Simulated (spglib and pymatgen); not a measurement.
## LaNi₄B in P6/mmm

```cif
data_B2La2Ni8
_chemical_formula_sum 'La2 Ni8 B2'
_space_group_name_H-M_alt 'P6/mmm'
_space_group_IT_number 191
_space_group_name_Hall '-P 6 2'
_cell_length_a 5.07483
_cell_length_b 5.07483
_cell_length_c 6.93006
_cell_angle_alpha 90.000
_cell_angle_beta 90.000
_cell_angle_gamma 120.000
loop_
_atom_site_label
_atom_site_type_symbol
_atom_site_symmetry_multiplicity
_atom_site_Wyckoff_symbol
_atom_site_fract_x
_atom_site_fract_y
_atom_site_fract_z
_atom_site_occupancy
La1 La 1 b 0.00000 0.00000 0.50000 1
La2 La 1 a 0.00000 0.00000 0.00000 1
Ni1 Ni 2 c 0.33333 0.66667 0.00000 1
Ni2 Ni 6 i 0.50000 0.50000 0.29411 1
B1 B 2 d 0.33333 0.66667 0.50000 1
```

**Question.** Do the factor-group analysis of the Γ-point phonons.

**Answer.** Point group 6/mmm, 12 atoms in the primitive cell, 36 modes. Γ = A1g + 3B1g + B2g + 2E1g + 3E2g + 5A2u + B1u + B2u + 6E1u + E2u. Acoustic: A2u + E1u. IR active: 4A2u + 5E1u. Raman active: A1g + 2E1g + 3E2g. Silent: 3B1g + B2g + B1u + B2u + E2u. (Labels as in phonopy's character tables, standard setting.)

The structure is the DFT-relaxed one (GGA, GGA+U or r2SCAN) of Materials Project entry mp-4634. By spglib and pymatgen, symprec 0.01 Å.
